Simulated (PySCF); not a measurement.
Gas-phase reaction: GeF4 ⇌ GeF2 + 2 F

Computed with PySCF (xtb for GFN2) and rigid-rotor harmonic-oscillator thermochemistry at 1 bar. † marks an energy on the PBE0/def2-TZVP geometry and frequencies; other levels use their own. Open shells (unrestricted): F (multiplicity 2, electronic degeneracy 6); the rest are closed-shell singlets. GFN2 has no spin-polarisation term. Spin-orbit splitting is ignored; it lowers the true energy and changes the entropy of F. B3LYP is the form with VWN-RPA correlation. Ge: all electrons, no relativistic terms. The harmonic model lacks anharmonicity and excited electronic states, which grow with temperature; levels with a mode under 35 cm⁻¹ are left out.

```
level             ΔE electronic, kJ  ΔH°(298 K), kJ  ΔS°(298 K), J/K  ΔG°(1000 K), kJ
----------------  -----------------  --------------  ---------------  ---------------
B3LYP/def2-TZVP†                793             784              289              494
BLYP/def2-TZVP†                 791             781              289              492
GFN2-xTB                        571             564              277              289
PBE/def2-TZVP†                  838             829              289              539
PBE0/def2-QZVP†                 821             811              289              522
PBE0/def2-SVP†                  812             802              289              513
LDA/def2-TZVP†                  997             988              289              698
```
ΔH° is lowest at GFN2-xTB and highest at LDA/def2-TZVP†. No reference value is set beside these.
